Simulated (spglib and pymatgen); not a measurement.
# GdDyAl₄ in F-43m

Space group F-43m (No. 216); a = 7.8533 Å, b = 7.8533 Å, c = 7.8533 Å, α = 90.00°, β = 90.00°, γ = 90.00°

```csv
atom,site,symmetry,x,y,z
Gd,4a,-43m,0.0000,0.0000,0.0000
Dy,4d,-43m,0.7500,0.7500,0.7500
Al,16e,.3m,0.3750,0.3750,0.3750
```

Q: Decompose the zone-centre vibrations into irreducible representations and say which are IR or Raman active.

A: Point group -43m, 6 atoms in the primitive cell, 18 modes. Γ = A1 + E + T1 + 4T2. Acoustic: T2. IR active: 3T2. Raman active: A1 + E + 3T2. Silent: T1. (Labels as in phonopy's character tables, standard setting.)

The structure is the DFT-relaxed one (GGA, GGA+U or r2SCAN) of Materials Project entry mp-1224645. By spglib and pymatgen, symprec 0.01 Å.
